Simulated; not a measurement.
**What RbTe3Br (built on the sites of a database entry of RbIO3) distorts into**

Which phase does RbTe3Br (built on the sites of a database entry of RbIO3) fall into along its unstable mode, and how much energy does it gain?

Main program and level: unnamed code; DFT PBEsol, scalar-relativistic, plane waves, PAW.

The structure was built from a prototype and need not be the compound's stable phase.

## (1) Starting point

Symmetry: Pm-3m, No. 221, cubic system. Conventional cell: a = 5.661 Å, b = 5.661 Å, c = 5.661 Å, α = 90.00°, β = 90.00°, γ = 90.00°. Nearest to Rb lie 12 Te at 4.00 Å. Nearest to Br lie 6 Te at 2.83 Å. Nearest to Te lie 2 Br at 2.83 Å and 4 Rb at 4.00 Å. Farther neighbours and most contacts between anions are not listed.

Coordinates:

```cif
data_structure
_symmetry_space_group_name_H-M 'Pm-3m'
_symmetry_Int_Tables_number 221
_cell_length_a 5.6606
_cell_length_b 5.6606
_cell_length_c 5.6606
_cell_angle_alpha 90.000
_cell_angle_beta 90.000
_cell_angle_gamma 90.000
_cell_volume 181.38
loop_
_atom_site_label
_atom_site_type_symbol
_atom_site_symmetry_multiplicity
_atom_site_Wyckoff_symbol
_atom_site_fract_x
_atom_site_fract_y
_atom_site_fract_z
_atom_site_occupancy
Rb1 Rb 1 a 0.00000 0.00000 0.00000 1
Br1 Br 1 b 0.50000 0.50000 0.50000 1
Te1 Te 3 c 0.50000 0.50000 0.00000 1
```

## (2) Phonons on a q mesh

The cell comes from relaxations at this level that are not shown. Stability and thermal properties need the whole zone. Linear response on a 2×2×2 q mesh gives force constants as far as a supercell of that size would.

File input.yaml:

```yaml
crystal:
  lattice:
    - [5.6606318166, 0.0, 0.0]
    - [0.0, 5.6606318166, 0.0]
    - [0.0, 0.0, 5.6606318166]
  atoms:
    - { symbol: Rb, position: [0.0, 0.0, 0.0] }
    - { symbol: Br, position: [0.5, 0.5, 0.5] }
    - { symbol: Te, position: [0.5, 0.5, 0.0] }
    - { symbol: Te, position: [0.0, 0.5, 0.5] }
    - { symbol: Te, position: [0.5, 0.0, 0.5] }
kpoints:
  mp_grid: { grid: [6, 6, 6] }
hamiltonian:
  xc: pbesol
scf:
  occupations: { method: methfessel_paxton, width: 0.2 }
output:
  eigenvalues: true
phonons:
  method: dfpt
  qmesh: [2, 2, 2]
  temperatures: { t_max: 1000, t_step: 50 }
  qpath:
    path:
      - [[0.0, 0.0, 0.0], [0.0, 0.5, 0.0], [0.5, 0.5, 0.0], [0.0, 0.0, 0.0], [0.5, 0.5, 0.5], [0.0, 0.5, 0.0]]
      - [[0.5, 0.5, 0.5], [0.5, 0.5, 0.0]]
    npoints: 10
```

Started as:

```
$ dft run input.yaml --threads 8 --pin off --max-ram 14336MiB --backend cpu --events-out ev --progress --plain --runs-dir out
```

Numbers of over 12 decimals in the logs are rounded to 6 here.

Log:

```text
Engine: dft, aarch64-unknown-linux-gnu
Pseudopotentials: kind: paw
Pseudopotential: Rb, paw, valence charge 9, recommended cutoff 420 eV (normal), Rb.paw
Pseudopotential: Br, paw, valence charge 7, recommended cutoff 420 eV (normal), Br.paw
Pseudopotential: Te, paw, valence charge 16, recommended cutoff 420 eV (normal), Te.paw
Functional definition: PBEsol
  exchange = pbesol_x
  correlation = pbesol_c
Crystal: 5 atoms, lattice volume = 181.382 Å³
Basis set: ecut = 420 eV, 3575 PW (Γ), exchange–correlation on 80×80×80 points (8 copies of the dense FFT grid, shifted against one another)
Bands: 39, of which v1, the nominal top of the filled ones, is band 32 counted from 1 (31 counted from 0)
Symmetry: 48 space group operations
k-points: 20 of 216
Non-local potential: Rb, projectors of the file, l = 0: 3, l = 1: 2, l = 2: 2
Non-local potential: Br, projectors of the file, l = 0: 2, l = 1: 2, l = 2: 2
Non-local potential: Te, projectors of the file, l = 0: 2, l = 1: 2, l = 2: 2, l = 3: 2
PAW form: soft (Blöchl's): semilocal exchange-correlation on the pseudo side does not see the compensation charge
PAW frozen core: Rb, regenerated for the run's functional, and the local potential with it (the file was generated under x = pbe(κ = 0.804, μ = 0.219515), c = pbe(β = 0.066725))
PAW frozen core: Br, regenerated for the run's functional, and the local potential with it (the file was generated under x = pbe(κ = 0.804, μ = 0.219515), c = pbe(β = 0.066725))
PAW frozen core: Te, regenerated for the run's functional, and the local potential with it (the file was generated under x = pbe(κ = 0.804, μ = 0.219515), c = pbe(β = 0.066725))
PAW one-centre angular grid: Rb, 110 points (default); XC on 64 Gauss nodes
PAW one-centre angular grid: Br, 110 points (default); XC on 64 Gauss nodes
PAW one-centre angular grid: Te, 590 points (default); XC on 64 Gauss nodes
Initial density: superposition of atomic densities (neutral atoms: chi_scale 0, normalization atom), corrected by the library's trained network
Initial wavefunctions: pseudopotential atomic-orbital guess
Functional: x = pbesol(κ = 0.804, μ = 0.123457), c = pbesol(β = 0.046)
SCF iter   1: F=—  HF=-26657.359437 eV  |F-HF|=—  |Δ(HF+E_count)|=         —  Δρ=4.15e-3  dr2=6.80e-2  ethr=1.77e-3  ⟨swp⟩=8.9  Hψ=3628  notcnv=0
preconditioner: auto → LDOS  [metal: Δε(μ)=0.054 eV  Ē_g=9.168 eV  σ=0.200 eV  W_gap=0.22  n_scr=32 (ndim 8)  ℏωp=15.1 eV  f_vac=0.030  D(μ)=6.57/eV (n_scr^D=56)  β→1.0]
SCF iter   2: F=—  HF=-26657.345357 eV  |F-HF|=—  |Δ(HF+E_count)|=   1.41e-2  S|Δr|=    0.00e0  Δρ=2.09e-3  dr2=1.30e-2  ethr=1.06e-4  ⟨swp⟩=2.0  Hψ=1151  notcnv=0
SCF iter   3: F=—  HF=-26657.344082 eV  |F-HF|=—  |Δ(HF+E_count)|=   1.27e-3  S|Δr|=    0.00e0  Δρ=1.20e-3  dr2=6.11e-3  ethr=2.03e-5  ⟨swp⟩=2.0  Hψ=915  notcnv=0
SCF iter   4: F=—  HF=-26657.342568 eV  |F-HF|=—  |Δ(HF+E_count)|=   1.51e-3  S|Δr|=    0.00e0  Δρ=4.91e-4  dr2=8.38e-4  ethr=9.55e-6  ⟨swp⟩=2.0  Hψ=1094  notcnv=0
SCF iter   5: F=—  HF=-26657.342354 eV  |F-HF|=—  |Δ(HF+E_count)|=   2.14e-4  S|Δr|=    0.00e0  Δρ=1.14e-4  dr2=3.29e-5  ethr=1.31e-6  ⟨swp⟩=2.4  Hψ=1236  notcnv=0
SCF iter   6: F=—  HF=-26657.342357 eV  |F-HF|=—  |Δ(HF+E_count)|=   3.57e-6  S|Δr|=    0.00e0  Δρ=2.92e-5  dr2=2.40e-6  ethr=5.14e-8  ⟨swp⟩=2.3  Hψ=1416  notcnv=0
SCF iter   7: F=—  HF=-26657.342356 eV  |F-HF|=—  |Δ(HF+E_count)|=   1.49e-6  S|Δr|=    0.00e0  Δρ=8.89e-6  dr2=1.32e-7  ethr=3.75e-9  ⟨swp⟩=3.0  Hψ=1552  notcnv=0
SCF iter   8: F=—  HF=-26657.342356 eV  |F-HF|=—  |Δ(HF+E_count)|=   2.19e-8  S|Δr|=    0.00e0  Δρ=2.62e-6  dr2=1.13e-8  ethr=2.07e-10  ⟨swp⟩=2.0  Hψ=1397  notcnv=0
SCF iter   9: F=—  HF=-26657.342356 eV  |F-HF|=—  |Δ(HF+E_count)|=   2.85e-9  S|Δr|=    0.00e0  Δρ=4.87e-7  dr2=2.21e-10  ethr=1.76e-11  ⟨swp⟩=2.0  Hψ=1400  notcnv=0
SCF iter  10: F=-26657.342356 eV  HF=-26657.342356 eV  |F-HF|=1.82e-11  |Δ(HF+E_count)|=  3.20e-10  S|Δr|=    0.00e0  Δρ=8.09e-8  dr2=6.30e-12  ethr=1.00e-12  ⟨swp⟩=11.6  Hψ=4935  notcnv=0
SCF 1 converged in 10 iterations: F = -26657.342356 eV  dr2 = 6.30e-12
  greatest PAW one-centre occupation: 0.999 electrons in one spin orbital (limit 2), on the Te atom at site 2 (counted from 0), in its partial waves of l = 2
Initial density: read from a saved state, or passed on in memory by an earlier SCF of this step, an earlier step, the calling program or the single point that the run made first
iter 1 solved again at ethr=5.65e-7 eV; its pass at ethr=3.10e-3 eV (dr2=3.61e-4 eV) is discarded
SCF iter   1: F=—  HF=-26657.342352 eV  |F-HF|=—  |Δ(HF+E_count)|=         —  Δρ=1.96e-6  dr2=3.02e-9  ethr=5.65e-7  ⟨swp⟩=3.5  Hψ=5630  notcnv=0
eigensolver tolerance schedule: the retry pair's looser diagonalisation over-reported the residual by 119763.79 of it (diagonalisation noise at an unbounded share of the residual, at the tolerance the schedule requests for it); recorded, not acted on — ethr = c·dr2/N_el stays at c = 1.0e-1
preconditioner: auto → LDOS  [metal: Δε(μ)=0.056 eV  Ē_g=9.144 eV  σ=0.200 eV  W_gap=0.24  n_scr=32 (ndim 8)  ℏωp=15.1 eV  f_vac=0.018  D(μ)=5.79/eV (n_scr^D=32)  β→1.0]
SCF iter   2: F=—  HF=-26657.342356 eV  |F-HF|=—  |Δ(HF+E_count)|=   4.14e-6  S|Δr|=    0.00e0  Δρ=2.62e-6  dr2=6.13e-9  ethr=4.71e-12  ⟨swp⟩=5.0  Hψ=2836  notcnv=0
SCF iter   3: F=—  HF=-26657.342356 eV  |F-HF|=—  |Δ(HF+E_count)|=   5.58e-9  S|Δr|=    0.00e0  Δρ=1.12e-6  dr2=9.12e-10  ethr=4.71e-12  ⟨swp⟩=2.0  Hψ=1424  notcnv=0
SCF iter   4: F=—  HF=-26657.342356 eV  |F-HF|=—  |Δ(HF+E_count)|=  4.95e-10  S|Δr|=    0.00e0  Δρ=6.77e-7  dr2=3.45e-10  ethr=1.43e-12  ⟨swp⟩=2.0  Hψ=1226  notcnv=0
SCF iter   5: F=—  HF=-26657.342356 eV  |F-HF|=—  |Δ(HF+E_count)|=  1.96e-10  S|Δr|=    0.00e0  Δρ=3.88e-7  dr2=1.20e-10  ethr=1.00e-12  ⟨swp⟩=2.0  Hψ=1114  notcnv=0
SCF iter   6: F=—  HF=-26657.342356 eV  |F-HF|=—  |Δ(HF+E_count)|=  4.37e-11  S|Δr|=    0.00e0  Δρ=3.03e-7  dr2=7.33e-11  ethr=1.00e-12  ⟨swp⟩=1.0  Hψ=780  notcnv=0
SCF iter   7: F=—  HF=-26657.342356 eV  |F-HF|=—  |Δ(HF+E_count)|=  1.82e-11  S|Δr|=    0.00e0  Δρ=2.09e-7  dr2=3.55e-11  ethr=1.00e-12  ⟨swp⟩=1.0  Hψ=780  notcnv=0
SCF iter   8: F=—  HF=-26657.342356 eV  |F-HF|=—  |Δ(HF+E_count)|=  1.82e-11  S|Δr|=    0.00e0  Δρ=1.68e-7  dr2=2.29e-11  ethr=1.00e-12  ⟨swp⟩=1.0  Hψ=780  notcnv=0
SCF iter   9: F=-26657.342356 eV  HF=-26657.342356 eV  |F-HF|=1.46e-11  |Δ(HF+E_count)|=  7.28e-12  S|Δr|=    0.00e0  Δρ=3.42e-8  dr2=1.05e-12  ethr=1.00e-12  ⟨swp⟩=2.3  Hψ=1931  notcnv=0
SCF 2 converged in 9 iterations: F = -26657.342356 eV  dr2 = 1.05e-12
  greatest PAW one-centre occupation: 0.999 electrons in one spin orbital (limit 2), on the Te atom at site 3 (counted from 0), in its partial waves of l = 2
phonons: the bands overlap, so this run is a metal and interpolates without the dipole-dipole term. If the crystal is really an insulator or semiconductor, its LO-TO splitting is missing
NSCF: frozen V_eff on 20 k-points
NSCF: frozen V_eff on 64 k-points
DFPT response loops at q = (0, 0, 0) (fractional): preconditioner auto → Kerker (q_TF=auto, 2.293 Å⁻¹) (partly filled bands, converged f_vac=0.018); β = 1.00, the filter's whole step (`scf.mixing.beta` (0.50) is not read by the response loops under this deck's `scf.mixing.preconditioner`; to damp them name `kerker` or `kerker_dos`, under which they read `scf.mixing.beta`, and type it under 1.00, their step now; both keys bind the ground state too); Broyden in place of MSR1
NSCF: frozen V_eff on 128 k-points
DFPT response loops at q = (0, 0, -0.5) (fractional): mixed as the last ones told, above
NSCF: frozen V_eff on 128 k-points
DFPT response loops at q = (0, -0.5, -0.5) (fractional): mixed as the last ones told, above
NSCF: frozen V_eff on 128 k-points
DFPT response loops at q = (-0.5, -0.5, -0.5) (fractional): mixed as the last ones told, above
SCF converged after 10 iterations
Stability not checked: this state was not tested for a lower state beside it, because cold or Methfessel-Paxton smearing, or corrected tetrahedra, fill the levels in a way that the test cannot read (fill_not_monotonic; see scf.lower_state_search)
Free energy (F): -26657.342356 eV
Harris-Foulkes:  -26657.342356 eV  (|F-HF|=1.82e-11)
Internal energy: -26657.350432 eV  (E = F + TS)
E sigma→0 (E₀):  -26657.344375 eV
Entropy (-TS):   0.008077 eV (1.615 meV/atom)
Fermi energy:    5.836789 eV
--- Per-component energies (eV) ---
  E_band       = -969.832308
  E_kinetic    = 866.105918
  E_local      = -5247.159857  (includes V_loc(G=0)·N_el)
  E_nonlocal   = -678.289335
  E_hartree    = 2914.553382
  E_xc         = -758.211906
  E_vxc        = -549.255826  (∫ρ·V_xc dr)
  E_paw        = -18526.281216  (= ΣΔE_a)
  E_vpaw       = -1190.339371  (= ΣTr[D̂ρ^β])
  E_aug_tail   = -0.000562  (compensation charges beyond the density's cutoff)
  E_ewald      = -5229.407244
  E_core_change = 1.340387  (= ΣΔE_core)
  E_smearing   = 0.008077  (= −TS)
  E_closure    = -0.000000  (closes the sum)
  Σ components = -26657.342356   (vs F -26657.342356, Δ=0.00e0)
--- Band table (eV; the first three rows and the last of 20) ---
  k-point 0: bands = [... 28 lower, 5.1672, 5.3765, 5.3765, 5.3765, 8.7941, 8.7941, 8.7941, 9.2343, ... 3 higher]
  k-point 1: bands = [... 28 lower, 5.0642, 5.2410, 5.2756, 5.2756, 7.7805, 8.7746, 8.7746, 9.6534, ... 3 higher]
  k-point 2: bands = [... 28 lower, 4.7918, 5.0044, 5.1909, 5.1909, 5.9004, 8.7642, 8.7642, 10.1429, ... 3 higher]
  k-point 19: bands = [... 28 lower, 3.3417, 4.3939, 4.9115, 4.9115, 6.6251, 6.6251, 6.6251, 9.2577, ... 3 higher]
--- Phonons (Γ-DFPT): 4 representative perturbations + reference (Σ response iterations 12) ---
  ASR residual: 8.562e-5 → 0.000e0 eV/Å²; symmetrization residual: 2.164e-5 eV/Å²
  ASR residual per site (eV/Å²): 5.70e-5 4.67e-5 8.56e-5 8.56e-5 8.56e-5
  Γ frequencies (cm⁻¹): -81.50 -81.50 -81.50 -28.06 -28.06 -28.06 0.00 0.00 0.00 55.03 55.03 55.03 140.97 140.97 140.97
--- Phonons (arbitrary-q DFPT): 4 irreducible q on the 2×2×2 mesh ---
  q = [0.0000, 0.0000, 0.0000] (star 1, of the zone-centre solve; hermiticity 8.23e-6, symmetrization 5.02e-11): -81.50 -81.50 -81.50 -28.06 -28.06 -28.06 -0.00 -0.00 -0.00 55.03 55.03 55.03 140.97 140.97 140.97
  q = [0.0000, 0.0000, -0.5000] (star 3, 9 solved perturbations in 504 linear systems a pass and spin channel, the states on 64 of 216 k-point pairs; hermiticity 1.18e-5, symmetrization 1.20e-11): -88.40 -77.53 -77.53 -74.28 -74.28 -64.15 -8.53 -8.53 50.72 50.72 53.19 90.33 97.23 133.51 133.51
  q = [0.0000, -0.5000, -0.5000] (star 3, 9 solved perturbations in 504 linear systems a pass and spin channel, the states on 64 of 216 k-point pairs; hermiticity 1.36e-5, symmetrization 2.54e-11): -105.79 -81.67 -81.67 -73.45 -73.45 -72.23 -32.04 48.02 48.03 48.03 72.96 72.96 104.94 105.15 126.76
  q = [-0.5000, -0.5000, -0.5000] (star 1, 4 solved perturbations in 184 linear systems a pass and spin channel, the states on 64 of 216 k-point pairs; hermiticity 2.14e-6, symmetrization 2.58e-11): -106.45 -106.45 -106.45 -31.06 -31.06 -31.06 28.98 28.98 28.98 51.20 51.20 51.20 111.77 111.77 116.94
  sum rule: each row above includes the acoustic sum rule's correction from the zone centre's row sums; it moved no ω² by more than (0.43 cm⁻¹)²
  mesh force constants: q→R imaginary residual 2.54e-18; ASR residual 8.562e-5 → 0.000e0 eV/Å²; symmetrization residual 2.665e-15 eV/Å²
  interpolated dispersion: 62 rows × 15 modes
  density of states and harmonic sums: on the 12×12×12 q-mesh, interpolated from the force constants of a 2×2×2 supercell (no non-analytic term)
  largest difference from the sums on the solved wave vectors: F 1.44e-1 eV, S 1.80e-4 and C_V 3.89e-5 eV/K
  zero-point energy: 0.037841 eV/cell   skipped modes (ω ≤ 0): 598, of them read as no rigid motion or as one in doubt: 595 (7.082e0 modes/cell left out, lowest -106.45 cm⁻¹)   left out of the sums: 4.72e-1 of the cell's modes: C_V's classical limit lies that fraction below 3 k_B per atom; for a crystal, a wire or a layer, F and S can be off by more, and a phonons.interpolated_qmesh denser along its periods is the remedy for the sampling
```

Run time: 2.4 min. Hardware: 8 threads of Arm Neoverse V2, shared host; peak memory 1.7 GiB; 18 min of CPU time.

Numbers from this step:

```yaml
volume_per_atom: 36.28 Å³
gap_on_the_k_mesh: 0 eV
sum_rule_residual_before_enforcement: 8.56e-5 eV/Å²
lowest_frequency_on_the_path: -106.5 cm⁻¹
point_group: m-3m
highest_frequency_on_the_path_or_at_a_solved_wavevector: 141 cm⁻¹
highest_optical_mode_at_the_zone_centre_no_lo_to_term: 141.0 cm⁻¹
lowest_optical_zone_centre_mode: -81.5 cm⁻¹
lowest_mode_on_the_q_mesh_acoustic_modes_at_gamma_apart: -106.5 cm⁻¹
```

Frequencies (cm⁻¹) solved at each irreducible wavevector; negative means imaginary. Frequencies by wavevector, by row:

| q in reciprocal lattice units | star | mode 1 | mode 2 | mode 3 | mode 4 | mode 13 | mode 14 | mode 15 |
| --- | --- | --- | --- | --- | --- | --- | --- | --- |
| 0 0 0 | 1 | -81.5 | -81.5 | -81.5 | -28.1 | 141 | 141 | 141 |
| 0 0 -0.5 | 3 | -88.4 | -77.5 | -77.5 | -74.3 | 97.2 | 133.5 | 133.5 |
| 0 -0.5 -0.5 | 3 | -105.8 | -81.7 | -81.7 | -73.5 | 104.9 | 105.2 | 126.8 |
| -0.5 -0.5 -0.5 | 1 | -106.5 | -106.5 | -106.5 | -31.1 | 111.8 | 111.8 | 116.9 |

Interpolated from a 2×2×2 q mesh. The phonon branches at the labelled points (cm⁻¹):

| point | branch 1 | branch 2 | branch 3 | branch 4 | branch 12 | branch 13 | branch 14 | branch 15 |
| --- | --- | --- | --- | --- | --- | --- | --- | --- |
| Γ | -82 | -82 | -82 | -28 | 55 | 141 | 141 | 141 |
| halfway | -84 | -82 | -82 | -51 | 56 | 128 | 137 | 137 |
| X | -88 | -78 | -78 | -74 | 90 | 97 | 134 | 134 |
| halfway | -98 | -80 | -79 | -77 | 82 | 101 | 124 | 130 |
| M | -106 | -82 | -82 | -73 | 73 | 105 | 105 | 127 |
| halfway | -91 | -82 | -80 | -68 | 58 | 125 | 126 | 134 |
| Γ | -82 | -82 | -82 | -28 | 55 | 141 | 141 | 141 |
| halfway | -94 | -87 | -87 | -65 | 53 | 124 | 124 | 124 |
| R | -106 | -106 | -106 | -31 | 51 | 112 | 112 | 117 |
| halfway | -100 | -96 | -89 | -67 | 72 | 105 | 122 | 123 |
| X | -88 | -78 | -78 | -74 | 90 | 97 | 134 | 134 |
| jump to R | -106 | -106 | -106 | -31 | 51 | 112 | 112 | 117 |
| halfway | -106 | -98 | -98 | -55 | 60 | 108 | 110 | 122 |
| M | -106 | -82 | -82 | -73 | 73 | 105 | 105 | 127 |

Symmetry leaves 4 wavevectors to solve. The lowest mode among them, the acoustic zeros apart, lies at q = (-0.5, -0.5, -0.5) and is imaginary, 106.5i cm⁻¹, so the energy falls along it.

## (3) The mode frozen in, largest atomic shift 0 Å

The mode followed lies at q = (0, -0.5, -0.5) with frequency 105.8i cm⁻¹, one of the unstable modes though not the softest. At small amplitude the distorted cell has space group no. 123 by a symmetry search on the positions. The undistorted cell that holds it gives the zero of energy on the same k mesh.

System of this step: RbTe3Br (built on the sites of a database entry of RbIO3). Symmetry: Pm-3m, No. 221, cubic system. The conventional cell has a = 5.661 Å, b = 5.661 Å, c = 5.661 Å, α = 90.00°, β = 90.00°, γ = 90.00°. Nearest to Rb lie 12 Te at 4.00 Å. Br has 6 Te at 2.83 Å nearest. Te has 2 Br at 2.83 Å and 4 Rb at 4.00 Å nearest. Te has 2 Br at 2.83 Å and 4 Rb at 4.00 Å nearest. Farther neighbours and most contacts between anions are not listed.

File input.yaml:

```yaml
crystal:
  lattice:
    - [-5.6606318166, 0.0, 0.0]
    - [0.0, -5.6606318166, -5.6606318166]
    - [0.0, -5.6606318166, 5.6606318166]
  atoms:
    - { symbol: Rb, position: [0.0, 0.5, 0.5] }
    - { symbol: Rb, position: [0.0, 0.0, 0.0] }
    - { symbol: Br, position: [0.5, 0.0, 0.5] }
    - { symbol: Br, position: [0.5, 0.5, 0.0] }
    - { symbol: Te, position: [0.5, 0.25, 0.25] }
    - { symbol: Te, position: [0.5, 0.75, 0.75] }
    - { symbol: Te, position: [1.0, 0.0, 0.5] }
    - { symbol: Te, position: [1.0, 0.5, 0.0] }
    - { symbol: Te, position: [0.5, 0.75, 0.25] }
    - { symbol: Te, position: [0.5, 0.25, 0.75] }
kpoints:
  mp_grid: { grid: [6, 6, 6] }
hamiltonian:
  xc: pbesol
scf:
  occupations: { method: methfessel_paxton, width: 0.2 }
output:
  forces: true
  stress: true
  eigenvalues: true
```

Log:

```text
[...]
Crystal: 10 atoms, lattice volume = 362.764 Å³
Basis set: ecut = 420 eV, 7107 PW (Γ), exchange–correlation on 80×108×108 points (8 copies of the dense FFT grid, shifted against one another)
Bands: 77, of which v1, the nominal top of the filled ones, is band 64 counted from 1 (63 counted from 0)
Symmetry: 32 space group operations
[...]
k-points: 40 of 216
[...]
k-point 0: bands = [... 60 lower, 5.1668, 5.1762, 5.3674, 5.3674, 5.3827, 6.5707, 8.7704, 8.8286, ... 9 higher]
  k-point 1: bands = [... 60 lower, 5.1770, 5.2397, 5.3111, 5.3200, 5.3946, 6.4492, 8.5509, 8.5909, ... 9 higher]
  k-point 2: bands = [... 60 lower, 5.1334, 5.1465, 5.5435, 5.8685, 6.0936, 6.1642, 7.8037, 7.8994, ... 9 higher]
  k-point 39: bands = [... 60 lower, 4.9389, 4.9389, 4.9547, 4.9547, 4.9610, 4.9610, 6.5667, 6.5667, ... 9 higher]
[key lines of the parts left out:]
SCF converged after 8 iterations
Free energy (F): -53314.886324 eV
Fermi energy:    5.884482 eV
P = ⅓ Tr σ = -0.0278 GPa (-0.278 kbar)
```

Run time: 6.6 s. Hardware: 8 threads; peak memory 1.9 GiB; 50 s of CPU time.

This step gave:

| Property | Result |
| --- | --- |
| pressure | -0.02784 GPa |
| energy from the undistorted cell | 0 meV/atom |

The run ends at a pressure of -0.03 GPa.

(Part 1 of 2 ends here.)

[Logs are printed without paths, hosts, clocks, repeated set-up lines and the standing remarks that a program may print on its own settings, such as how far it seeks lower states.]

[Hosts, paths, dates, database ids (printed as entryN), source tags and the programs' standing remarks are cut or masked in the printed files.]
